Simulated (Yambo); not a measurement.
Yambo run on ZnO (zinc blende, space group F-43m, No. 216). The wavefunctions come from this Quantum ESPRESSO step (LDA, PseudoDojo standard norm-conserving files, scalar-relativistic):

```
&CONTROL
  calculation = 'nscf'
  pseudo_dir = './pseudo'
  outdir = './out'
/
&SYSTEM
  ibrav = 0
  nat = 2
  ntyp = 2
  ecutwfc = 84.0
  ecutrho = 336.0
  occupations = 'fixed'
  force_symmorphic = .true.
  nbnd = 62
/
&ELECTRONS
  conv_thr = 2e-09
  diago_full_acc = .true.
  diago_thr_init = 1e-08
/
ATOMIC_SPECIES
O 15.9990 O.upf
Zn 65.3800 Zn.upf
CELL_PARAMETERS angstrom
  0.000000000000   2.243069736000   2.243069736000
  2.243069736000   0.000000000000   2.243069736000
  2.243069736000   2.243069736000   0.000000000000
ATOMIC_POSITIONS crystal
O   0.250000000000   0.250000000000   0.250000000000
Zn   0.000000000000   0.000000000000   0.000000000000
K_POINTS automatic
6 6 6 0 0 0
```

Yambo input:

```
rim_cut
gw0
dyson
el_el_corr
HF_and_locXC
ppa
em1d
RandQpts= 1000000
RandGvec= 1 Ry
EXXRLvcs= 84 Ry
VXCRLvcs= 336 Ry
Chimod= "HARTREE"
% BndsRnXp
 5 | 61 |
%
NGsBlkXp= 10 Ry
% LongDrXp
 1.0 | 1.0 | 1.0 |
%
PPAPntXp= 27.2114 eV
% GbndRnge
 1 | 61 |
%
GTermKind= "BG"
DysSolver= "n"
ExtendOut
% QPkrange
 1 | 1 | 13 | 14 |
 4 | 4 | 13 | 14 |
%
```

k points by index: 1 = Γ, 4 = L.

The o-*.qp file then holds:

```
#    K-point    Band    Eo [eV]    E [eV]    E-Eo [eV]    Vxc [eV]    Vnlxc [eV]    Sc|Eo [eV]    Sc|E [eV]    dSc/dw|Eo [eV]    Re(Z)    Im(Z)
#
    1    13    0.000000    -0.981610    -0.981610    -25.14614    -31.09409    4.695952    4.966337    -7.494482    0.784055    -0.001204
    1    14    0.766164    1.416586    0.650422    -13.44408    -9.354228    -3.305171    -3.439431    -5.616375    0.828913    -0.982618E-3
    4    13    -0.873560    -1.909124    -1.035563    -23.91697    -30.09314    4.852585    5.140609    -7.567430    0.782411    -0.001249
    4    14    5.608483    6.696369    1.087886    -13.50844    -7.780522    -4.420100    -4.640036    -5.500846    0.831840    -0.860653E-3
```
(The two width columns are left out.) Convergence of these settings isn't established.

Geometry relaxed with LDA.

This is not the ordinary phase of the substance.
